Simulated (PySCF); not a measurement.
Si(H)(Me)(Vi)(NMe2), SMILES C=C[SiH](C)N(C)C (C5H13NSi), singlet (GFN2-xTB optimised geometry):

```
20

Si    -0.704     0.225     0.000
C     -1.529    -0.644    -1.486
C     -1.217    -0.601     1.615
C     -2.154    -1.526     1.737
N      1.023     0.225     0.000
C      1.763     1.041    -0.927
C      1.799    -0.888     0.488
H     -1.079     1.649     0.000
H     -2.609    -0.541    -1.460
H     -1.299    -1.707    -1.508
H     -1.185    -0.218    -2.425
H     -0.713    -0.265     2.513
H     -2.428    -1.959     2.689
H     -2.697    -1.899     0.884
H      2.039     0.485    -1.833
H      1.164     1.899    -1.218
H      2.684     1.398    -0.456
H      2.697    -0.521     0.995
H      2.119    -1.551    -0.326
H      1.208    -1.466     1.193
```

Calculation: PySCF with PBE0/def2-SVP.

Q: What are the frontier orbital energies and the dipole moment?

A: HOMO-2 -8.47 eV, HOMO-1 -7.85 eV, HOMO -6.01 eV, LUMO -0.11 eV, LUMO+1 1.70 eV; dipole moment 0.79 D.

On the same geometry PBE/def2-SVP (PySCF 2.14.0) gives HOMO-2 -7.09 eV, HOMO-1 -6.68 eV, HOMO -4.66 eV, LUMO -1.12 eV, LUMO+1 0.86 eV; dipole moment 0.75 D.

Meta-Löwdin charges at PBE0/def2-SVP: Si1 0.84, C2 -0.57, C3 -0.33, C4 -0.19, N5 -0.43, C6 -0.19, C7 -0.19, H8 -0.13, H9 0.12, H10 0.11, H11 0.12, H12 0.11, H13 0.10, H14 0.10, H15 0.08, H16 0.10, H17 0.09, H18 0.09, H19 0.08, H20 0.10.
